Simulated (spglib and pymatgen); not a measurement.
```cif
data_Al3Gd3Pd3
_chemical_formula_sum 'Gd3 Al3 Pd3'
_space_group_name_H-M_alt 'P-62m'
_space_group_IT_number 189
_space_group_name_Hall 'P -6 -2'
_cell_length_a 7.08852
_cell_length_b 7.08852
_cell_length_c 4.17581
_cell_angle_alpha 90.000
_cell_angle_beta 90.000
_cell_angle_gamma 120.000
loop_
_atom_site_label
_atom_site_type_symbol
_atom_site_symmetry_multiplicity
_atom_site_Wyckoff_symbol
_atom_site_fract_x
_atom_site_fract_y
_atom_site_fract_z
_atom_site_occupancy
Gd1 Gd 3 g 0.41810 0.41810 0.50000 1
Al1 Al 3 f 0.00000 0.23119 0.00000 1
Pd1 Pd 2 c 0.33333 0.66667 0.00000 1
Pd2 Pd 1 b 0.00000 0.00000 0.50000 1
```

**Question.** How many optical modes are there at Γ, of which symmetry, and which show in IR and Raman spectra?

**Answer.** Point group -6m2, 9 atoms in the primitive cell, 27 modes. Γ = 2A1' + 2A2' + 7E' + A1'' + 4A2'' + 2E''. Acoustic: E' + A2''. IR active: 6E' + 3A2''. Raman active: 2A1' + 6E' + 2E''. Silent: 2A2' + A1''. (Labels as in phonopy's character tables, standard setting.)

Structure: Materials Project mp-20058, relaxed with DFT. Worked out with spglib and pymatgen to 0.01 Å.
